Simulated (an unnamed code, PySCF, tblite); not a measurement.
System: H2B, doublet: symmetric bend, bond length relaxed. Scanned: H-B-H angle. Other coordinates (B-H bond length) were minimised at PBE0/def2-TZVP.

Methods: GFN2-xTB, 300 K electronic temperature (tblite); UKS-BP86/6-31G* = PySCF with unrestricted BP86/6-31G*, spherical d; MRCISD+Q/cc-pVTZ = FIC MRCISD+Q on CASSCF(5,6)/cc-pVTZ, frozen core (unnamed code).

Energies in mEh, each method relative to its own lowest point.

```json
[
 {"a / °": "170.18", "GFN2-xTB": "7.2", "UKS-BP86/6-31G*": "11.0", "MRCISD+Q/cc-pVTZ": "11.3"},
 {"a / °": "161.77", "GFN2-xTB": "5.8", "UKS-BP86/6-31G*": "8.8", "MRCISD+Q/cc-pVTZ": "8.8"},
 {"a / °": "149.11", "GFN2-xTB": "…", "UKS-BP86/6-31G*": "4.4", "MRCISD+Q/cc-pVTZ": "4.1"},
 {"a / °": "138.01", "GFN2-xTB": "…", "UKS-BP86/6-31G*": "1.2", "MRCISD+Q/cc-pVTZ": "0.9"},
 {"a / °": "129.23", "GFN2-xTB": "0.0", "UKS-BP86/6-31G*": "0.0", "MRCISD+Q/cc-pVTZ": "0.0"},
 {"a / °": "120.63", "GFN2-xTB": "…", "UKS-BP86/6-31G*": "0.7", "MRCISD+Q/cc-pVTZ": "1.0"},
 {"a / °": "107.58", "GFN2-xTB": "…", "UKS-BP86/6-31G*": "6.1", "MRCISD+Q/cc-pVTZ": "7.0"},
 {"a / °": "98.43", "GFN2-xTB": "11.4", "UKS-BP86/6-31G*": "13.6", "MRCISD+Q/cc-pVTZ": "15.2"},
 {"a / °": "91.03", "GFN2-xTB": "…", "UKS-BP86/6-31G*": "22.3", "MRCISD+Q/cc-pVTZ": "24.3"},
 {"a / °": "80.09", "GFN2-xTB": "36.2", "UKS-BP86/6-31G*": "40.1", "MRCISD+Q/cc-pVTZ": "42.7"},
 {"a / °": "71.88", "GFN2-xTB": "54.5", "UKS-BP86/6-31G*": "57.6", "MRCISD+Q/cc-pVTZ": "60.4"},
 {"a / °": "60", "GFN2-xTB": "91.8", "UKS-BP86/6-31G*": "89.9", "MRCISD+Q/cc-pVTZ": "92.6"}
]
```

Question: What belongs in the gaps?

Answer: 
- 149.11, GFN2-xTB: 2.9
- 138.01, GFN2-xTB: 0.7
- 120.63, GFN2-xTB: 0.6
- 107.58, GFN2-xTB: 5.0
- 91.03, GFN2-xTB: 19.2

The scan ran from 180.0 to 60.0; beyond the range shown the relaxed coordinates jump or full CI changes its symmetry label.
